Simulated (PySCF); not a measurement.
Gas-phase reaction: Ge₂H₆ = 2 GeH₂ + H₂

Energies from PySCF, thermal terms from the rigid-rotor harmonic-oscillator model, ideal gas at 1 bar. † marks an energy on the PBE0/def2-TZVP geometry and frequencies. All species are closed-shell singlets. Ge: all electrons, no relativistic terms. GeH₂: computed as isolated molecules; such fragments, hydroxides, amides, oligomers or adducts are transient or little studied in the gas.

PBE0/def2-SVP† gives ΔH°(298 K) = 388 kJ.

What do HF/def2-TZVP†, PBE/def2-TZVP†, LDA/def2-TZVP† give?

HF/def2-TZVP†: 326 kJ; PBE/def2-TZVP†: 355 kJ; LDA/def2-TZVP†: 437 kJ. For scale, ΔH°(298 K) is 388 kJ at this level, 349 kJ at ωB97M-V/def2-TZVP†, and runs from 293 to 437 kJ over the 19 levels computed.
